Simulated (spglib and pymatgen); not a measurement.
Tm(NiGe)$_{2}$ in I4/mmm

Space group I4/mmm (No. 139); a = b = 4.008 Å, c = 9.669 Å, α = β = γ = 90.00°

| atom | site | symmetry | x | y | z |
|---|---|---|---|---|---|
| Tm | 2a | 4/mmm | 0.0000 | 0.0000 | 0.0000 |
| Ni | 4d | -4m2 | 0.0000 | 0.5000 | 0.2500 |
| Ge | 4e | 4mm | 0.0000 | 0.0000 | 0.3720 |

In the conventional cell, repeated periodically, the Ni atom at (0.0000, 0.5000, 0.2500) of the first cell is replaced by Sc; no atom relaxes.

Problem. What space group results, and how do the sites split?

Solution. Tetragonal, point group -42m (order 8, from 16), Pearson symbol tP10. Geometry alone; nothing is said of energy. Sites in one of the equivalent settings:

Space group P-4m2 (No. 115); a = b = 4.0078 Å, c = 9.6687 Å, α = β = γ = 90.00°

```
atom  site  symmetry       x       y       z
----  ----  --------  ------  ------  ------
Tm      2g      2mm.  0.0000  0.5000  0.2500
Sc      1b      -4m2  0.5000  0.5000  0.0000
Ni      1a      -4m2  0.0000  0.0000  0.0000
Ge      2g      2mm.  0.5000  0.0000  0.1220
Ni      1d      -4m2  0.0000  0.0000  0.5000
Ni      1c      -4m2  0.5000  0.5000  0.5000
Ge      2g      2mm.  0.5000  0.0000  0.3780
```

The structure is the DFT-relaxed one (GGA, GGA+U or r2SCAN) of Materials Project entry mp-4195. Analysis: spglib and pymatgen, 0.01 Å.
